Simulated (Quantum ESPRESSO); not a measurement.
**BeF₂ (P6₂22) under strain**

```
BeF2
1.0
    4.86504     0.00000     0.00000
   -2.43252     4.21325     0.00000
    0.00000     0.00000     5.33234
Be F
3 6
Direct
  0.00000   0.50000   0.66667
  0.50000   0.00000   0.00000
  0.50000   0.50000   0.33333
  0.79063   0.58126   0.50000
  0.20937   0.79063   0.83333
  0.41874   0.20937   0.16667
  0.20937   0.41874   0.50000
  0.79063   0.20937   0.83333
  0.58126   0.79063   0.16667
```
The geometry is a computed Materials Project entry, not a measured one. It is BeF2 in P6₂22; whether this form has been observed was not checked. Stability against distortions was not tested.

Isotropic strain: all lattice vectors are scaled together, so the volume changes by about three times as much; fractional positions kept.

Method: field gradients by the PAW reconstruction of the field gradient on a scalar-relativistic PBE ground state (a modified build of Quantum ESPRESSO, JTH datasets), 22.5 Ha, k-mesh 5×5×4 through Γ. Values are those of the named site's first atom. Cores are frozen. Against all-electron runs on small test molecules, this scheme's |Vzz| missed by −6 to +4 % (−29 % in KF) on F. Be had no test against all-electron runs.

| lattice scale factor | Vzz F (a.u.) |
|---|---|
| 0.98 | 1.106 |
| 1 | 1.160 |
| 1.02 | 1.210 |
